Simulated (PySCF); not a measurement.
Gas-phase reaction: 2 BF2OH = BF2 + F + BF(OH)2

Computed with PySCF (xtb for GFN2) and rigid-rotor harmonic-oscillator thermochemistry at 1 bar. † marks an energy on the PBE0/def2-TZVP geometry and frequencies; other levels use their own. 6-31G* has spherical d functions here. Open shells (unrestricted): BF2 (multiplicity 2), F (multiplicity 2); the rest are closed-shell singlets. GFN2 has no spin-polarisation term. Spin-orbit splitting is ignored; it lowers the true energy and changes the entropy of F. B3LYP is the form with VWN-RPA correlation. BF2OH, BF(OH)2: computed as isolated molecules; such fragments, hydroxides, amides, oligomers or adducts are transient or little studied in the gas.

B3LYP/def2-TZVP† gives ΔH°(298 K) = 701 kJ.

### Question
What do GFN2-xTB, HF/6-31G*, LDA/def2-TZVP† give?

### Answer
GFN2-xTB: 692 kJ; HF/6-31G*: 561 kJ; LDA/def2-TZVP†: 812 kJ. For scale, ΔH°(298 K) is 701 kJ at this level, 722 kJ at ωB97M-V/def2-TZVP†, and runs from 552 to 812 kJ over the 20 levels computed.
